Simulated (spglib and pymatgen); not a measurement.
```
CELL_PARAMETERS angstrom
      7.15394     0.00000     0.00000
      0.00000     9.66588     0.00000
      0.00000     0.00000     6.56522
ATOMIC_POSITIONS crystal
  Eu 0.59697 0.25000 0.46464
  Eu 0.40303 0.75000 0.53536
  Eu 0.90303 0.75000 0.96464
  Eu 0.09697 0.25000 0.03536
  Zr 0.50000 0.00000 0.00000
  Zr 0.00000 0.00000 0.50000
  Zr 0.00000 0.50000 0.50000
  Zr 0.50000 0.50000 0.00000
  S  0.47194 0.25000 0.88145
  S  0.52806 0.75000 0.11855
  S  0.02806 0.75000 0.38145
  S  0.97194 0.25000 0.61855
  S  0.68998 0.94081 0.68015
  S  0.31002 0.05919 0.31985
  S  0.81002 0.05919 0.18015
  S  0.18998 0.94081 0.81985
  S  0.18998 0.55919 0.81985
  S  0.81002 0.44081 0.18015
  S  0.31002 0.44081 0.31985
  S  0.68998 0.55919 0.68015
```

Question: Give the reciprocal lattice vectors (with 2π) and the volume of the Brillouin zone.

Answer: rows in 1/Å:
```
0.8783  0.0000  0.0000
0.0000  0.6500  0.0000
0.0000  0.0000  0.9570
```

Zone volume 0.5464 Å⁻³.

Question: Reduce the Γ-centred 5×4×5 Monkhorst–Pack mesh by symmetry and time reversal: how many points are left?

Answer: 27 of 100.

The structure is the DFT-relaxed one (GGA, GGA+U or r2SCAN) of Materials Project entry mp-1189927. Worked out with spglib and pymatgen to 0.01 Å.
